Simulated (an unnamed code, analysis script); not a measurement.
# Energy of spin spirals in CrBr2, part 2 of 2

Does a spiral lie below the collinear start of CrBr2, and how stiff are the moments?

unnamed code; PBE, PAW set soft_2.

So far. Step 2 (Starting state): The run ends ferromagnetic, with a net moment of 4 μB a cell. With one Cr atom carrying the moment, parallel order of its images is forced by the cell, not found. Step 3 (q = (0, 0, 0)): The largest moment is 3.51 μB, against 3.51 μB in the collinear run.

### Step 4. q = (-0.75, -0.25, 0)

Level of this step: unnamed-code DFT, spin spiral by the generalised Bloch theorem, no spin-orbit coupling; PBE, PAW default (unnamed code).

Only q changes. The cell stays that of the crystal, since the generalised Bloch theorem carries the rotation from cell to cell.

input.yaml reads:

```yaml
crystal:
  lattice:
    - [3.744669, -1.831055, 0.0]
    - [3.744669, 1.831055, 0.0]
    - [-0.726847, 0.0, 6.465946]
  atoms:
    - { symbol: Cr, position: [0.0, 0.0, 0.0], spin: 3.51, spin_axis: [1.0, 0.0, 0.0] }
    - { symbol: Br, position: [0.645774, 0.645774, 0.233228] }
    - { symbol: Br, position: [0.354226, 0.354226, 0.766772] }
kpoints:
  mp_grid: { grid: [8, 8, 4] }
hamiltonian:
  xc: pbe
scf:
  occupations: { method: fermi_dirac, width: 0.05 }
  max_iter: 120
  convergence: { dr2_threshold: 1.0e-08 }
basis:
  ecutwfc: 420.0
magnetization:
  noncollinear: true
  spin_spiral: { q: [-0.75, -0.25, 0.0] }
checkpoint:
  read: start
```

On the command line:

```console
$ dft run input.yaml --threads 1 --pin off --max-ram 2048MiB --backend cpu --events-out ev --progress --plain --runs-dir out
```

Numbers of over 12 decimals in the logs are rounded to 6 here.

The program printed:

```text
[...]
Crystal: 3 atoms, lattice volume = 88.670 Å³
Basis set: ecut = 420 eV, 1723 PW (Γ)
Bands: 36, of which v1, the nominal top of the filled ones, is band 28 counted from 1 (27 counted from 0)
Symmetry: 1 space group operations
k-points: 132 of 256
[...]
SCF iter   7: F=-8946.044260 eV  HF=-8946.044260 eV  |F-HF|=2.08e-9  |Δ(HF+E_count)|=   3.82e-8  Δρ=1.57e-6  dr2=3.61e-9  dr2_m=1.28e-10  ethr=3.57e-11  |M|=3.38e0 ∫|m|=4.15e0 μB  |m|>n=0.0e0 m-floor=0.0e0 τ_xc=3.8e-2 mc-row=0.0e0  ⟨swp⟩=3.0  Hψ=12215  notcnv=0
SCF 1 converged in 7 iterations: F = -8946.044260 eV  dr2 = 3.61e-9
[...]
SCF converged after 7 iterations
Magnetization: |M| = 3.3810 μB,  M = (+3.3810, -0.0000, +0.0000) μB
Absolute magnetization: 4.1415 μB (∫|m|, with the PAW one-centre terms)
  site 0: m = (+3.4719, -0.0000, +0.0000) μB, |m| = 3.4719 μB  (R = 1.05 Å)
  site 1: m = (-0.0087, -0.0113, +0.0000) μB, |m| = 0.0143 μB  (R = 1.05 Å)
  site 2: m = (-0.0087, +0.0113, +0.0000) μB, |m| = 0.0143 μB  (R = 1.05 Å)
Free energy (F): -8946.044260 eV
[...]
Internal energy: -8946.044182 eV  (E = F + TS)
E sigma→0 (E₀):  -8946.044221 eV
Entropy (-TS):   -0.000078 eV (-0.026 meV/atom)
Fermi energy:    4.884716 eV
[...]
```

The job ended after 96 s (1 thread of Arm Neoverse V2, shared host; peak memory 0.94 GiB).

The energy of the cell lies 23.9 meV below that at q = 0, and the largest moment is 3.47 μB against 3.51 μB.

### Step 5. q = (-0.5, -0.5, 0)

Edit input.yaml of step 4 so:

```diff
@@ -21,3 +21,3 @@
   noncollinear: true
-  spin_spiral: { q: [-0.75, -0.25, 0.0] }
+  spin_spiral: { q: [-0.5, -0.5, 0.0] }
 checkpoint:
```

The program printed:

```text
[...]
Crystal: 3 atoms, lattice volume = 88.670 Å³
Basis set: ecut = 420 eV, 1723 PW (Γ)
Bands: 36, of which v1, the nominal top of the filled ones, is band 28 counted from 1 (27 counted from 0)
Symmetry: 2 space group operations
k-points: 78 of 256
[...]
site 0: m = (+3.4871, -0.0000, +0.0000) μB, |m| = 3.4871 μB  (R = 1.05 Å)
  site 1: m = (-0.0279, -0.0363, +0.0000) μB, |m| = 0.0457 μB  (R = 1.05 Å)
  site 2: m = (-0.0279, +0.0363, +0.0000) μB, |m| = 0.0457 μB  (R = 1.05 Å)
Free energy (F): -8946.039003 eV
[...]
Internal energy: -8946.038973 eV  (E = F + TS)
E sigma→0 (E₀):  -8946.038988 eV
Entropy (-TS):   -0.000030 eV (-0.010 meV/atom)
Fermi energy:    4.878644 eV
[...]
[key lines of the parts left out:]
SCF converged after 7 iterations
Magnetization: |M| = 3.6006 μB,  M = (+3.6006, -0.0000, +0.0000) μB
```

Elapsed: 52 s, on 1 thread; peak memory 0.72 GiB.

The energy of the cell lies 18.6 meV below that at q = 0, and the largest moment is 3.49 μB against 3.51 μB.

### Step 6. q = (-0.25, -0.25, 0)

Edit input.yaml of step 5 so:

```diff
@@ -21,3 +21,3 @@
   noncollinear: true
-  spin_spiral: { q: [-0.5, -0.5, 0.0] }
+  spin_spiral: { q: [-0.25, -0.25, 0.0] }
 checkpoint:
```

The program printed:

```text
[...]
Crystal: 3 atoms, lattice volume = 88.670 Å³
Basis set: ecut = 420 eV, 1723 PW (Γ)
Bands: 36, of which v1, the nominal top of the filled ones, is band 28 counted from 1 (27 counted from 0)
Symmetry: 2 space group operations
k-points: 78 of 256
[...]
site 0: m = (+3.4957, +0.0000, +0.0000) μB, |m| = 3.4957 μB  (R = 1.05 Å)
  site 1: m = (-0.0217, -0.0264, +0.0000) μB, |m| = 0.0341 μB  (R = 1.05 Å)
  site 2: m = (-0.0217, +0.0264, +0.0000) μB, |m| = 0.0341 μB  (R = 1.05 Å)
Free energy (F): -8946.029511 eV
[...]
Internal energy: -8946.029413 eV  (E = F + TS)
E sigma→0 (E₀):  -8946.029462 eV
Entropy (-TS):   -0.000098 eV (-0.033 meV/atom)
Fermi energy:    4.908402 eV
[...]
[key lines of the parts left out:]
SCF converged after 6 iterations
Magnetization: |M| = 3.8691 μB,  M = (+3.8691, +0.0000, +0.0000) μB
```

Elapsed: 52 s, on 1 thread; peak memory 0.71 GiB.

The energy of the cell lies 9.11 meV below that at q = 0, and the largest moment is 3.50 μB against 3.51 μB.

### Step 7. q = (0, 0, 0.5)

Edit input.yaml of step 6 so:

```diff
@@ -21,3 +21,3 @@
   noncollinear: true
-  spin_spiral: { q: [-0.25, -0.25, 0.0] }
+  spin_spiral: { q: [0.0, 0.0, 0.5] }
 checkpoint:
```

The program printed:

```text
[...]
Crystal: 3 atoms, lattice volume = 88.670 Å³
Basis set: ecut = 420 eV, 1723 PW (Γ)
Bands: 36, of which v1, the nominal top of the filled ones, is band 28 counted from 1 (27 counted from 0)
Symmetry: 2 space group operations
k-points: 78 of 256
[...]
site 0: m = (+3.5054, -0.0000, +0.0000) μB, |m| = 3.5054 μB  (R = 1.05 Å)
  site 1: m = (-0.0111, +0.0100, +0.0000) μB, |m| = 0.0149 μB  (R = 1.05 Å)
  site 2: m = (-0.0111, -0.0100, +0.0000) μB, |m| = 0.0149 μB  (R = 1.05 Å)
Free energy (F): -8946.020005 eV
[...]
Internal energy: -8946.019874 eV  (E = F + TS)
E sigma→0 (E₀):  -8946.019939 eV
Entropy (-TS):   -0.000131 eV (-0.044 meV/atom)
Fermi energy:    4.971997 eV
[...]
[key lines of the parts left out:]
SCF converged after 6 iterations
Magnetization: |M| = 3.8974 μB,  M = (+3.8974, -0.0000, +0.0000) μB
```

The job ended after 58 s (1 thread; peak memory 0.71 GiB).

The energy of the cell lies 0.398 meV above that at q = 0, and the largest moment is 3.51 μB against 3.51 μB.

2 more runs differ from these in the same keys alone and are tabled below.

### Step 8. Side runs that gave no result

| changed | outcome |
| --- | --- |
| hamiltonian.hubbard | cut off at the time limit |

### Step 9. E(q)

| q (reciprocal lattice) | path length (1/Å) | E(q) − E(0) (meV a magnetic atom) | \|m\| Cr no. 1 (μB) |
| --- | --- | --- | --- |
| (0, 0, 0) | 0.000 | 0.00 | 3.51 |
| (-0.25, 0.25, 0) | 0.858 | -23.86 | 3.47 |
| (-0.5, 0, 0) | 1.280 | -24.52 | 3.47 |
| (-0.75, -0.25, 0) | 1.702 | -23.86 | 3.47 |
| (-0.5, -0.5, 0) | 2.560 | -18.60 | 3.49 |
| (-0.25, -0.25, 0) | 2.982 | -9.11 | 3.50 |
| (0, 0, 0) | 3.404 | 0.00 | 3.51 |
| (0, 0, 0.5) | 3.890 | 0.40 | 3.51 |

### Step 10. What came out

```json
{"lowest point of the path": "q = (-0.5, 0, 0), -24.5 meV a magnetic atom from q = 0", "highest point": "0.398 meV a magnetic atom"}
```

**Reading.** The state at q = (-0.5, 0, 0) lies 24.5 meV a magnetic atom below the ferromagnetic start, so that start is not the lowest state; a flat spiral with q made of halves, on one magnetic atom a cell, is a collinear order of a doubled cell. The moments change by at most 1 % from their size at q = 0, so they are well localised. No spin model is given, since the independent points are too few for the number of shells that the script fitted. The 7 spiral runs took 7.4 min of wall time, added up. Without a U, semilocal functionals delocalise the d or f electrons of such compounds, which shrinks moments, overestimates superexchange, narrows or closes the gap and can change the order.

[Logs and program files are shortened in this print: banners, set-up blocks, solver, clock and traceback lines can be left out without a mark of their own.]

[Logs are printed without paths, hosts, clocks, repeated set-up lines and the standing remarks that a program may print on its own settings, such as how far it seeks lower states.]

[Hosts, paths, dates, database ids (printed as entryN), source tags and the programs' standing remarks are cut or masked in the printed files.]
